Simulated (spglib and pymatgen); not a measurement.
Space group P-3m1 (No. 164); a = b = 5.7764 Å, c = 8.2518 Å, α = β = 90.00°, γ = 120.00°

```json
[
 {"atom": "Cs", "site": "1a", "symmetry": "-3m.", "x": "0.0000", "y": "0.0000", "z": "0.0000"},
 {"atom": "Cr", "site": "1b", "symmetry": "-3m.", "x": "0.0000", "y": "0.0000", "z": "0.5000"},
 {"atom": "Mo", "site": "2d", "symmetry": "3m.", "x": "0.6667", "y": "0.3333", "z": "0.2914"},
 {"atom": "O", "site": "2d", "symmetry": "3m.", "x": "0.6667", "y": "0.3333", "z": "0.0788"},
 {"atom": "O", "site": "6i", "symmetry": ".m.", "x": "0.3220", "y": "0.1610", "z": "0.3571"}
]
```

All O atoms are moved by 0.15 Å along [110], the rest is kept.

Problem. Give the symmetry of the changed crystal and its independent sites.

Solution. Monoclinic, point group 2 (order 2, from 12), Pearson symbol mS24. (No energy is implied.) Sites in one of the equivalent settings:

Space group C2 (No. 5); a = 10.0050 Å, b = 5.7764 Å, c = 8.2518 Å, α = β = γ = 90.00°

| atom | site | symmetry | x | y | z |
|---|---|---|---|---|---|
| Cs | 2a | 2 | 0.0000 | 0.0000 | 0.0000 |
| Cr | 2b | 2 | 0.5000 | 0.5000 | 0.5000 |
| Mo | 4c | 1 | 0.1667 | 0.5000 | 0.2914 |
| O | 4c | 1 | 0.1667 | 0.5260 | 0.0788 |
| O | 4c | 1 | 0.0805 | 0.7845 | 0.3571 |
| O | 4c | 1 | 0.0805 | 0.2675 | 0.3571 |
| O | 4c | 1 | 0.1610 | 0.0260 | 0.6429 |

Structure: Materials Project mp-1213686, relaxed with DFT. Worked out with spglib and pymatgen to 0.01 Å.
